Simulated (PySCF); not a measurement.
Gas-phase reaction: 2 SiH2ClNH2 + N → 3 NH2 + 2 Cl + 2 SiH

Method: PySCF energies (xtb for GFN2) plus ideal-gas RRHO corrections (1 bar). † marks an energy on the PBE0/def2-TZVP geometry and frequencies; other levels use their own. MP2 freezes the core. Open shells (unrestricted): N (multiplicity 4), NH2 (multiplicity 2), Cl (multiplicity 2, electronic degeneracy 6), SiH (multiplicity 2, electronic degeneracy 4); the rest are closed-shell singlets. GFN2 has no spin-polarisation term. Spin-orbit splitting is ignored; it lowers the true energy and changes the entropy of Cl, SiH. SiH2ClNH2: computed as isolated molecules; such fragments, hydroxides, amides, oligomers or adducts are transient or little studied in the gas. MP2 isn't extrapolated to the basis-set limit; its ΔH°(298 K) is 1542.5 kJ in def2-SVP and 1635.1 kJ in def2-TZVPP. The harmonic model lacks anharmonicity and excited electronic states, which grow with temperature; levels with a mode under 35 cm⁻¹ are left out. Internal rotation in SiH2ClNH2 is treated as a harmonic vibration of one conformer, which makes the entropy rough.

```
level               ΔE electronic, kJ  ΔH°(298 K), kJ  ΔS°(298 K), J/K  ΔG°(1800 K), kJ
------------------  -----------------  --------------  ---------------  ---------------
BLYP/def2-TZVP†                  1437            1399              576              385
GFN2-xTB                         1557            1520              559              543
MP2/def2-SVP†                    1581            1543              576              529
MP2/def2-TZVPP†                  1674            1635              576              621
PBE/def2-TZVP†                   1539            1501              576              487
PBE0/def2-QZVP†                  1554            1516              576              502
PBE0/def2-SVP†                   1548            1510              576              496
PBE0/def2-TZVP                   1560            1521              576              508
ωB97M-V/def2-TZVP†               1605            1566              576              552
ωB97X-V/def2-TZVP†               1606            1567              576              553
```
ΔH° is lowest at BLYP/def2-TZVP† and highest at MP2/def2-TZVPP†. No reference value is set beside these.
